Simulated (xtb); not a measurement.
Job for xtb: GFN2-xTB on C5H8 (SMILES C1=CCCC1).

```
$ xtb mol.xyz --gfn 2 --sp --chrg 0 --uhf 0
13

C      0.87943687     1.02496466     0.13227635
C     -0.37620131     1.28581372    -0.21588279
C     -1.18796149     0.02826061    -0.39485442
C     -0.28315561    -1.06320658     0.22460433
C      1.13930316    -0.45521553     0.25046455
H      1.65088056     1.77010603     0.27811213
H     -0.77807164     2.27470299    -0.39540163
H     -1.37740008    -0.15492177    -1.45909605
H     -2.16678147     0.08115713     0.08749951
H     -0.32831899    -2.00638572    -0.31916237
H     -0.60794990    -1.26137427     1.24746344
H      1.74712074    -0.80402933    -0.59270688
H      1.68909914    -0.71987193     1.15668381
```

The head of its log:

```
[...]
           -------------------------------------------------
          |                Calculation Setup                |
           -------------------------------------------------



           -------------------------------------------------
          |                 G F N 2 - x T B                 |
           -------------------------------------------------

        Reference                      10.1021/acs.jctc.8b01176
      * Hamiltonian:
        H0-scaling (s, p, d)           1.850000    2.230000    2.230000
        zeta-weighting                 0.500000
      * Dispersion:
        s8                             2.700000
        a1                             0.520000
        a2                             5.000000
        s9                             5.000000
      * Repulsion:
        kExp                           1.500000    1.000000
        rExp                           1.000000
      * Coulomb:
        alpha                          2.000000
        third order                    shell-resolved
        anisotropic                    true
        a3                             3.000000
        a5                             4.000000
        cn-shift                       1.200000
        cn-exp                         4.000000
        max-rad                        5.000000


          ...................................................
          :                      SETUP                      :
          :.................................................:
          :  # basis functions                  28          :
          :  # atomic orbitals                  28          :
          :  # shells                           18          :
          :  # electrons                        28          :
          :  max. iterations                   250          :
          :  Hamiltonian                  GFN2-xTB          :
          :  restarted?                      false          :
          :  GBSA solvation                  false          :
          :  PC potential                    false          :
          :  electronic temp.          300.0000000     K    :
          :  accuracy                    1.0000000          :
          :  -> integral cutoff          0.2500000E+02      :
          :  -> integral neglect         0.1000000E-07      :
          :  -> SCF convergence          0.1000000E-05 Eh   :
          :  -> wf. convergence          0.1000000E-03 e    :
          :  Broyden damping             0.4000000          :
          :  net charge                          0          :
          :  unpaired electrons                  0          :
          ...................................................

 iter      E             dE          RMSdq      gap      omega  full diag
   1    -14.9716680 -0.149717E+02  0.337E+00    5.19       0.0  T
   2    -14.9983268 -0.266588E-01  0.195E+00    5.08       1.0  T
```

Problem. Give the final energy of this run.

Solution. -14.7599 hartree.
